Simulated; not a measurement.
## C (diamond structure), cut as (111) film, 12 layers, monohydride, C12H2: gap against strain

Method: PBE (plane waves to 420 eV, PAW).

Model cells with vacuum, atoms relaxed in the symmetry of the start, in-plane lattice strained and held; no spin polarisation, no spin-orbit coupling. All 6 runs at hand. Cells whose bonds changed on relaxing and cells without a resolved gap are not counted.

```csv
strain ε (%),Kohn-Sham gap (eV),fit,residual
-4.0,2.245,2.245,0.000
-2.0,2.511,2.510,0.001
1.0,2.803,2.802,0.001
2.0,2.868,2.870,-0.002
4.0,2.966,2.965,0.001
```

Least squares on these 5 rows with a + b·ε + c·ε² gives a = 2.719, b = 0.08998, c = -0.007087; the standard error (residuals over rows less coefficients) is 0.0021 eV. It is the least of the forms tried; the others: a + b·ε, 0.0590 eV.

Q: One run of the series is withheld: strain ε (%) -1.0. What does the fit predict for it, and what does the run give?

A: The fit gives 2.622 eV; the run gives 2.621 eV. The fit is high by 0.001 eV, a miss in the last digit.
